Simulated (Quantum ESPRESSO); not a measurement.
```
SnTl2Cl6
1.0
    0.00000     4.95881     5.10907
    4.95881     0.00000     5.10907
    4.95881     4.95881     0.00000
Tl Sn Cl
2 1 6
Direct
  0.75000   0.75000   0.75000
  0.25000   0.25000   0.25000
  0.00000   0.00000   0.00000
  0.75823   0.75823   0.24177
  0.24177   0.24177   0.75823
  0.24740   0.75260   0.75260
  0.75260   0.24740   0.24740
  0.75260   0.24740   0.75260
  0.24740   0.75260   0.24740
```
The cell was made here from a computed Materials Project entry: strained by +2 % along the cube axis and by -1 % across it, atoms relaxed (PBE without dispersion, pw.x of a modified build of Quantum ESPRESSO, symmetry kept). The parent is Tl2SnCl6 in Fm-3m; whether this form has been observed was not checked. Stability against distortions was not tested.

A lattice sum over point charges, one formal value an element (Tl +1, Sn +4, Cl -1), with no Sternheimer factor, costs far less than a self-consistent run. Taken along the main axis of each site's self-consistent tensor, it gives:

```json
[
 {"site": "Tl (atoms 1, 2)", "V along that axis, point charges (a.u.)": "0.000"},
 {"site": "Sn (atom 3)", "V along that axis, point charges (a.u.)": "0.002"},
 {"site": "Cl1 (atoms 4, 5)", "V along that axis, point charges (a.u.)": "0.053"},
 {"site": "Cl2 (atoms 6, 7, 8, 9)", "V along that axis, point charges (a.u.)": "0.056"}
]
```

Q: How do the values of a PBE PAW density (pw.x of Quantum ESPRESSO, JTH datasets) with the all-electron reconstruction of Petrilli and co-workers compare?

A: 
```tsv
site	Vzz, PAW (a.u.)	PAW over point charges
Tl	0.044	–
Sn	0.146	–
Cl1	1.514	28
Cl2	1.611	29
```
  Cores are frozen. Against all-electron runs on small test molecules, this scheme's |Vzz| missed by −3 to −9 % on Cl. Tl, Sn had no test against all-electron runs. Spin–orbit coupling is left out, a limit on Tl, Sn.
